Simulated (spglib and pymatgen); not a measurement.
EuGa$_{3}$Cu: tetragonal, a = 4.2005 Å, b = 4.2005 Å, c = 10.6319 Å, α = 90.00°, β = 90.00°, γ = 90.00°.

### Question
Give the spacings of the planes (131) and (122) and the angle between them.

### Answer
d(131) = 1.318 Å, d(122) = 1.771 Å, angle between normals 14.6°; both lie in the zone [4 -1 -1].

### Question
Give the spacings of the planes (-1 3 1) and (-1 1 1) and the angle between them.

### Answer
d(-1 3 1) = 1.318 Å, d(-1 1 1) = 2.861 Å, angle between normals 27.4°; both lie in the zone [101].

### Question
Give the spacings of the planes (232) and (1 1 -1) and the angle between them.

### Answer
d(232) = 1.138 Å, d(1 1 -1) = 2.861 Å, angle between normals 30.1°; both lie in the zone [-5 4 -1].

Structure: Materials Project mp-1225152, relaxed with DFT. Analysis: spglib and pymatgen, 0.01 Å.
